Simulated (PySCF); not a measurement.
Gas-phase reaction: Ga2F6 + 6 HF → Ga2H6 + 6 F2

Method: PySCF energies plus ideal-gas RRHO corrections (1 bar). † marks an energy on the PBE0/def2-TZVP geometry and frequencies; other levels use their own. MP2 and CCSD(T) freeze the core. All species are closed-shell singlets. B3LYP is the form with VWN-RPA correlation. Ga: all electrons, no relativistic terms. Ga2F6, Ga2H6: computed as isolated molecules; such fragments, hydroxides, amides, oligomers or adducts are transient or little studied in the gas. MP2 isn't extrapolated to the basis-set limit; its ΔH°(298 K) is 3877.9 kJ in def2-SVP and 3961.8 kJ in def2-TZVPP. CCSD(T) isn't extrapolated to the basis-set limit. The harmonic model lacks anharmonicity and excited electronic states, which grow with temperature; levels with a mode under 35 cm⁻¹ are left out. Soft modes under 120 cm⁻¹ make the harmonic entropy rough for Ga2F6.

ΔH° and ΔS° at 298 K: B3LYP/def2-TZVP† 3606 kJ, 38 J/K; CCSD(T)/def2-SVP† 3665 kJ, 38 J/K; MP2/def2-TZVPP† 3962 kJ, 38 J/K; PBE/def2-SVP 3342 kJ, 37 J/K.

Question: With the heat capacities included, give log10 K (1 bar) at 1000, 1400, 1800, 2000, 2500 K from B3LYP/def2-TZVP†, CCSD(T)/def2-SVP†, MP2/def2-TZVPP†, PBE/def2-SVP.

Answer: 
```csv
T (K),B3LYP/def2-TZVP†,CCSD(T)/def2-SVP†,MP2/def2-TZVPP†,PBE/def2-SVP
1000,-187.2,-190.3,-205.8,-173.4
1400,-133.5,-135.7,-146.8,-123.6
1800,-103.7,-105.4,-114.0,-95.9
2000,-93.2,-94.7,-102.5,-86.1
2500,-74.3,-75.5,-81.7,-68.6
```
